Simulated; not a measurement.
# Optical spectrum of RbBr (Fm-3m) with electron-hole interaction

How strongly are electron and hole bound in RbBr (Fm-3m), and what does that do to ε₂?

Program: an electronic-structure code. Level of theory: G0W0 and the Bethe-Salpeter equation on PBE, plane waves, PAW. Results are calculated unless marked as measured.

The database entry behind the starting cell differs from later determinations by our own check (about 0.5 % short), so it need not match the best structure at ambient conditions.

### Step 1. Set-up

It takes space group Fm-3m (No. 225, cubic). Conventional cell: a = 6.854 Å, b = 6.854 Å, c = 6.854 Å, α = 90.00°, β = 90.00°, γ = 90.00°. Rb has 6 Br at 3.43 Å nearest. Nearest to Br lie 6 Rb at 3.43 Å. Farther neighbours and most contacts between anions are not listed.

The cell and positions come from the Crystallography Open Database and are kept as given unless a step says otherwise.

### Step 2. The shift of the conduction bands

Now the one-shot GW correction: screening in the RPA, then the self-energy of the levels asked for. This step takes PAW set soft_1 files.

This step: G0W0 on PBE, plane waves, PAW; PAW set soft_1.

The input, input.yaml:

```yaml
crystal:
  lattice:
    - [0.0, 3.427, 3.427]
    - [3.427, 0.0, 3.427]
    - [3.427, 3.427, 0.0]
  atoms:
    - { symbol: Rb, position: [0.0, 0.0, 0.0] }
    - { symbol: Br, position: [0.5, 0.5, 0.5] }
kpoints:
  mp_grid: { grid: [4, 4, 4] }
hamiltonian:
  xc: pbe
  pseudopotentials: { kind: paw, paw: { folder: soft_1 } }
scf:
  occupations: { method: fixed }
gw:
  n_empty_bands: 516
  ecut_chi: 200.0
  qp_bands: [v2, c2]
  qp_kpoints: band_edges
  screening: { model: contour_deformation }
```

Command:

```bash
dft run input.yaml --threads 24 --pin off --max-ram 82944MiB --backend cuda --events-out ev --progress --plain --runs-dir out --devices 1 --max-vram 78GiB
```

Numbers of over 12 decimals in the logs are rounded to 6 here.

Log:

```text
GPUs: using 1 of 1 available (devices: 1).
Engine: dft, aarch64-unknown-linux-gnu
Pseudopotentials: kind: paw
Pseudopotential: Rb, paw, valence charge 9, recommended cutoff 420 eV (normal), soft_1/Rb.paw
Pseudopotential: Br, paw, valence charge 7, recommended cutoff 420 eV (normal), soft_1/Br.paw
Functional definition: PBE
  parameter kappa = 0.804
  parameter beta = 0.066725
  exchange = pbe_x(kappa = kappa, mu = beta*pi^2/3)
  correlation = pbe_c(beta = beta)
device memory: the entry about to start is reckoned to put 2.3 GiB on a device that reports 182.5 GiB free (of which the cap on the GPU budget leaves the run 78.0 GiB)
GPU FFT provider: cuFFT
GPU libraries: cuBLAS 13.8.1, cuFFT 12.4.0, cuSOLVER 12.3.2
GPU matrix products: emulated (plane waves: as basis.precision tells), large ones in fixed point in workspaces of 1.00 GiB
Crystal: 2 atoms, lattice volume = 80.496 Å³
Basis set: ecut = 420 eV, 1591 PW (Γ)
Bands: 12, of which v1, the nominal top of the filled ones, is band 8 counted from 1 (7 counted from 0)
Symmetry: 48 space group operations
Space group: Fm-3m (ITA 225), of the structure as read, at distance tolerance 4.3e-5 Å
k-points: 8 of 64
Non-local potential: Rb, projectors of the file, l = 0: 3, l = 1: 2, l = 2: 2
Non-local potential: Br, projectors of the file, l = 0: 2, l = 1: 2, l = 2: 2
PAW form: soft (Blöchl's): semilocal exchange-correlation on the pseudo side does not see the compensation charge
PAW one-centre angular grid: Rb, 110 points (default); XC on 64 Gauss nodes
PAW one-centre angular grid: Br, 110 points (default); XC on 64 Gauss nodes
[...]
k-point 7: bands = [... 4 lower, -7.2253, 0.7544, 0.8994, 0.8994, 8.3289, 8.3289, 9.5121, 9.8656]
--- G₀W₀: contour deformation, 6 samples at zero and on the imaginary axis and 2 off it, 64 q-points, 516 empty bands' worth ---
  eigenvalues of the whole cell's RPA ε∞ on this k-mesh (on a slab, of 1 + 4πα/V) = 2.3577, 2.3577, 2.3577; static W/v taken at q = 0 is 0.424136
  bands read: the sum over 524 bands ends inside a degenerate multiplet in 1 slot, whose members it reads at an even weight; the widest, k=0: bands 524 to 526 (counted from 1) at 1/3 each
  gw.qp_kpoints: band_edges: 8 of 8 stored k-points solved, in 1 pass; an edge of the gap read off the rows below is read off those points alone
    ik  band        ε_KS         Σx   Σc(E_QP)       V_xc       Z   E_QP_lin       E_QP  E_QP is
     0     7      1.2462   -19.3628     1.8803   -15.4499  0.8018    -0.8459    -0.7864  root
     0     8      1.2462   -19.3628     1.8803   -15.4499  0.8018    -0.8459    -0.7864  root
     0     9      5.6105    -4.1747    -2.9978    -7.6814  0.8622     6.1213     6.1192  root
     0    10      8.5285    -3.7837    -3.2445    -7.9404  0.8538     9.4489     9.4408  root
     1     7      1.0616   -19.0059     1.9160   -15.0457  0.8007    -1.0452    -0.9826  root
     1     8      1.0616   -19.0059     1.9160   -15.0457  0.8007    -1.0452    -0.9826  root
     1     9      6.8792    -4.9529    -3.0904    -8.6032  0.8544     7.4419     7.4392  root
     1    10      8.3956    -3.8680    -3.1965    -7.8106  0.8509     9.1473     9.1416  root
[...]
7     7      0.8994   -18.8953     1.9476   -14.8662  0.8017    -1.2486    -1.1822  root
     7     8      0.8994   -18.8953     1.9476   -14.8662  0.8017    -1.2486    -1.1822  root
     7     9      8.3289    -3.9026    -3.1730    -7.7698  0.8501     9.0282     9.0232  root
     7    10      8.3289    -3.9026    -3.1730    -7.7698  0.8501     9.0282     9.0232  root
[key lines of the parts left out:]
SCF converged after 7 iterations
Free energy (F): -6054.084361 eV
Fermi energy:    1.246185 eV
```

It took 4.9 s on 1 × NVIDIA GB200 (shared by 2 runs) with 24 threads of Arm Neoverse V2, shared host; peak memory 1.8 GiB; 12 s of CPU time.

In the SCF lines HF is the Harris–Foulkes energy and dr2 the Hartree energy of the density residual, in eV; the loop may stop once dr2 is under the threshold and the program's other checks hold. Hψ counts applications of the Hamiltonian.

This step gave:

- bands summed: 524
- RPA ε∞ on this mesh (eigenvalues): 2.358, 2.358, 2.358
- plane waves in the screening matrix: 531
- q-points in the mesh: 64
- G0W0 gap on the mesh: 6.906 eV
- k of the valence top: 0, 0, 0
- k of the conduction bottom: 0, 0, 0
- starting gap on the mesh: 4.364 eV
- Z at the valence top: 0.8018
- Z at the conduction bottom: 0.8622
- least direct G0W0 gap on the computed points: 6.906 eV

The gap on the mesh goes from 4.36 eV to 6.91 eV, a correction of +2.54 eV. Between the two edge states, bare exchange in place of the xc potential would open the gap by 7.42 eV, and correlation takes back 4.88 eV.

The least gap on the mesh changes by +2.541 eV; this is taken as a rigid shift (scissors) of the empty bands in the next step.

### Step 3. The Bethe-Salpeter equation

Light makes an electron and a hole together. The Bethe-Salpeter equation adds their screened attraction and their exchange, in a window of bands around the gap. The screening is rebuilt for this mesh, statically, with 130 empty bands and 150 eV, which need not match the G0W0 run that gave the shift.

This step: Bethe-Salpeter equation with static RPA screening on PBE, plane waves, PAW; PAW set soft_1.

input.yaml, the sections that differ from step 2:

```yaml
kpoints:
  mp_grid: { grid: [6, 6, 6] }
gw:
  n_empty_bands: 130
  ecut_chi: 150
  qp_bands: [v1, c1]
  qp_kpoints: []
  bse:
    transition_bands: [v3, c4]
    qp_source: scissors
    spin: both
    broadening: 0.15
    e_max: 13
    de: 0.1
    n_excitons: 12
    scissors: 2.541
# crystal, hamiltonian, scf: as in step 2
```

Log:

```text
GPUs: using 1 of 1 available (devices: 1).
[...]
GPU FFT provider: cuFFT
GPU libraries: cuBLAS 13.8.1, cuFFT 12.4.0, cuSOLVER 12.3.2
[...]
Crystal: 2 atoms, lattice volume = 80.496 Å³
Basis set: ecut = 420 eV, 1591 PW (Γ)
Bands: 12, of which v1, the nominal top of the filled ones, is band 8 counted from 1 (7 counted from 0)
Symmetry: 48 space group operations
[...]
k-points: 16 of 216
[...]
GPU buffer pool allocated for 46656 grid points (all kernels)
[...]
SCF iter   1: F=—  HF=-6054.613669 eV  |F-HF|=—  |Δ(HF+E_count)|=         —  Δρ=2.89e-2  dr2=1.32e0  ethr=3.10e-3  ⟨swp⟩=4.9  Hψ=1044  notcnv=0  defer=27
[...]
SCF iter   7: F=-6054.084604 eV  HF=-6054.084604 eV  |F-HF|=3.53e-10  |Δ(HF+E_count)|=   4.61e-8  Δρ=1.30e-6  dr2=1.95e-9  ethr=6.25e-10  ⟨swp⟩=6.7  Hψ=889  notcnv=0
SCF 1 converged in 7 iterations: F = -6054.084604 eV  dr2 = 1.95e-9
[...]
NSCF: frozen V_eff on 16 k-points, pencils in batches of 32, up to order 48
[...]
NSCF: frozen V_eff on 16 k-points
G₀W₀ screening: q 1/16
[... further progress lines ...]
BSE kernel: spin channel 1/2
BSE solve: spin channel 1/2
BSE kernel: spin channel 2/2
BSE solve: spin channel 2/2
[...]
SCF converged after 7 iterations
Free energy (F): -6054.084604 eV
[...]
Internal energy: -6054.084604 eV  (E = F + TS)
E sigma→0 (E₀):  -6054.084604 eV
Fermi energy:    1.245771 eV
[...]
--- Band table (eV; the first three rows and the last of 16) ---
  k-point 0: bands = [... 4 lower, -7.2438, 1.2458, 1.2458, 1.2458, 5.6103, 8.5285, 8.5285, 8.5285]
  k-point 1: bands = [... 4 lower, -7.2317, 0.9423, 1.1513, 1.1513, 6.2505, 8.3946, 8.8561, 8.8561]
  k-point 2: bands = [... 4 lower, -7.2078, 0.4610, 0.9747, 0.9747, 7.4980, 8.5512, 9.7688, 9.7688]
  k-point 15: bands = [... 4 lower, -7.2480, 0.8302, 0.8340, 0.9835, 7.5578, 9.1163, 9.2310, 10.1919]
--- G₀W₀: static screening alone, 216 q-points, 130 empty bands' worth ---
[...]
no quasiparticle row is asked (gw.qp_kpoints: []): no self-energy is formed
--- BSE, the full Hamiltonian: transition bands 6..12 (1-based), QP source scissors Δ = 2.5410 eV, η = 0.1500 eV ---
  direct gap over the transition bands E_g = 6.9055 eV
  independent-particle ε₂ (isotropic): the first peak in photon energy that reaches 0.5 of the largest value on the photon grid stands at 8.8000 eV
  singlet: D = 2592 transitions (at most N_k N_v N_c = 216·3·4), matrices of 2.26 MB by symmetry, their asymmetry as assembled 2.59e-13
    solver: dense (2592 poles)
    ε₂ (isotropic): the first peak in photon energy that reaches 0.5 of the largest value on the photon grid stands at 6.0000 eV
    lowest excitons Ω (binding E_g − Ω): Ω1 = 6.0410 eV (0.8645 eV) Ω2 = 6.0410 eV (0.8645 eV) Ω3 = 6.0410 eV (0.8645 eV)
  triplet (exchange-off; dark — its exciton energies are the physical product): D = 2592 transitions (at most N_k N_v N_c = 216·3·4), matrices of 2.26 MB by symmetry, their asymmetry as assembled 2.59e-13
    solver: dense (2592 poles)
[...]
```

It took 2.8 s on 1 × NVIDIA GB200 (shared by 2 runs) with 24 threads; peak memory 1.6 GiB.

Numbers from this step:

```yaml
rpa_eps_infinity_on_this_mesh_eigenvalues: 2.351, 2.351, 2.351
lowest_singlet_exciton: 6.041 eV
binding_of_the_lowest_state_below_the_direct_gap: 0.8645 eV
first_strong_exciton_over_a_fiftieth_of_the_strongest_listed: 6.041 eV
direct_gap_of_the_transition_levels: 6.905 eV
transitions_in_the_window: 2592
lowest_triplet_exciton: 5.942 eV
triplet_binding: 0.9638 eV
```

The binding is 1.3 times the screened Coulomb term of one mesh cell (0.67 eV), so it is not shown settled.

The lowest singlet stands at 6.041 eV, 0.864 eV under the least direct gap on its mesh.

Singlet. Exciton lines, with heights relative to the strongest:

| position (eV) | lines merged | label | weight, relative |
| --- | --- | --- | --- |
| 6.041 | 3 | binding 0.864 eV | 100 |
| 6.587 | 3 | binding 0.318 eV | 48 |
| 6.889 | 3 | binding 0.017 eV | 0.0 |
| 6.950 | 3 | 0.045 eV above the gap | 0.0 |

Labels count from the least direct gap. A state built on deeper or higher bands can be bound though it lies near or above that gap.

The ε₂ has structure finer than the step of the table below, so its rows give means over 0.5 eV, whole bins alone (the curve runs from 0 to 13 eV). Peaks (eV: height): BSE xx=yy=zz 6.00: 4.31, 6.60: 2.67, 7.30: 5.19, 10.50: 2.98; no interaction, no local fields xx=yy=zz 7.70: 1.35, 8.80: 3.03, 9.60: 4.30, 11.60: 3.75.

Lorentzian half-width 0.15 eV; transition window only. Limits: finite bands, cutoff and mesh; no spin-orbit coupling; exciton not shown settled in the k mesh. Table of ε₂ by photon energy; means over each step:

| photon energy (eV) | BSE xx=yy=zz | no interaction, no local fields xx=yy=zz |
| --- | --- | --- |
| 0.5 | 0.00255 | 0.00120 |
| 1.0 | 0.00526 | 0.00244 |
| 1.5 | 0.00832 | 0.00377 |
| 2.0 | 0.0120 | 0.00524 |
| 2.5 | 0.0167 | 0.00693 |
| 3.0 | 0.0232 | 0.00892 |
| 3.5 | 0.0327 | 0.0114 |
| 4.0 | 0.0483 | 0.0145 |
| 4.5 | 0.0777 | 0.0186 |
| 5.0 | 0.150 | 0.0244 |
| 5.5 | 0.498 | 0.0334 |
| 6.0 | 2.89 | 0.0495 |
| 6.5 | 2.05 | 0.101 |
| 7.0 | 2.26 | 0.246 |
| 7.5 | 3.08 | 0.768 |
| 8.0 | 1.39 | 0.777 |
| 8.5 | 1.50 | 1.73 |
| 9.0 | 1.42 | 2.56 |
| 9.5 | 0.955 | 3.42 |
| 10.0 | 1.50 | 3.08 |
| 10.5 | 2.22 | 1.85 |
| 11.0 | 1.04 | 1.46 |
| 11.5 | 0.500 | 3.19 |
| 12.0 | 0.235 | 2.43 |
| 12.5 | 0.0869 | 0.987 |

### Step 4. Outcome

```yaml
direct_gap_of_the_transition_levels: 6.905 eV
lowest_singlet_exciton: 6.041 eV (not shown settled in the k mesh)
binding_of_the_lowest_state_below_the_direct_gap: 0.864 eV (not shown settled in the k mesh)
first_strong_exciton_over_a_fiftieth_of_the_strongest_listed: 6.041 eV (not shown settled in the k mesh)
lowest_triplet_exciton: 5.942 eV (not shown settled in the k mesh)
bse_settings: 6×6×6 mesh, bands v3 to c4, scissors 2.541 eV, screening to 150 eV, broadening 0.15 eV
known_limits: not at the basis limit; no spin-orbit coupling
```

What this shows: The lowest singlet lies at 6.041 eV, 0.864 eV below the direct gap of 6.905 eV and is bright. The lowest triplet lies 99 meV below the lowest singlet; electron-hole exchange lifts the singlet. Averaged over the axes and within the window, the tallest peak of ε₂ lies at 9.6 eV without the electron-hole interaction and at 7.3 eV with it (not always the same feature), and its height goes from 4.3 to 5.2; the share of the area under ε₂ that lies below the direct gap goes from 2 % (broadening alone) to 29 %. One cell of this mesh carries a screened Coulomb term of about 0.67 eV (Madelung constant of a cube times e² over ε∞ and the supercell's size), and the binding is 1.3 times that, so this mesh alone does not show it settled. A rigid shift treats all transitions alike. In the G0W0 table the openings from the upper filled bands to the empty bands at the same k run from +2.54 to +2.94 eV (median +2.75), where the shift is +2.54 eV, so peaks stand off by such differences. Screening is static and electronic alone, with no phonons, and the spectrum holds only transitions inside the band window. The many-body steps are scalar-relativistic: spin-orbit coupling is not in them.

[Paths, hosts, dates, memory and timing lines, banners, echoed tables and standing remarks are left out of the program output.]

[Logs are printed without paths, hosts, clocks, repeated set-up lines and the standing remarks that a program may print on its own settings, such as how far it seeks lower states.]

[Runs of the session that timed out or met a known fault of the program may be left out.]

[Cells called generated may have been cut or substituted from an entry of the Crystallography Open Database or the Materials Project.]

[Hosts, paths, dates, database ids (printed as entryN), source tags and the programs' standing remarks are cut or masked in the printed files.]
